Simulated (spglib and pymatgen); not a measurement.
```cif
data_Ca4O24Os4Sr8
_chemical_formula_sum 'Sr8 Ca4 Os4 O24'
_space_group_name_H-M_alt 'Fm-3m'
_space_group_IT_number 225
_space_group_name_Hall '-F 4 2 3'
_cell_length_a 8.31430
_cell_length_b 8.31430
_cell_length_c 8.31430
_cell_angle_alpha 90.000
_cell_angle_beta 90.000
_cell_angle_gamma 90.000
loop_
_atom_site_label
_atom_site_type_symbol
_atom_site_symmetry_multiplicity
_atom_site_Wyckoff_symbol
_atom_site_fract_x
_atom_site_fract_y
_atom_site_fract_z
_atom_site_occupancy
Sr1 Sr 8 c 0.25000 0.25000 0.25000 1
Ca1 Ca 4 b 0.50000 0.50000 0.50000 1
Os1 Os 4 a 0.00000 0.00000 0.00000 1
O1 O 24 e 0.00000 0.00000 0.23179 1
```

### Question
Which lines does a powder of this crystal give with Cu Kα radiation (λ = 1.54184 Å)?

### Answer
Simulated powder pattern, Cu Kα, λ = 1.54184 Å (kinematic, ideal powder, no thermal factors, no anomalous dispersion; the 30 strongest lines at most, above 1 %, up to 2θ = 90°):

```csv
2θ (°),d (Å),I/Imax (%),hkl
18.48,4.800,38,(111)
21.37,4.157,7.0,(200)
30.41,2.940,100,(220)
35.82,2.507,19,(311)
43.54,2.079,33,(400)
47.68,1.907,7.4,(331)
49.00,1.859,2.6,(420)
54.03,1.697,40,(422)
57.61,1.600,8.3,(511)+(333)
63.27,1.470,20,(440)
66.54,1.405,8.1,(531)
67.61,1.386,1.2,(442)+(600)
71.81,1.315,18,(620)
74.89,1.268,2.6,(533)
79.94,1.200,6.6,(444)
82.93,1.164,4.7,(551)+(711)
87.87,1.111,22,(642)
```

Coordinates from mp-1206283 of the Materials Project (computed, not measured). (spglib and pymatgen; tolerance 0.01 Å.)
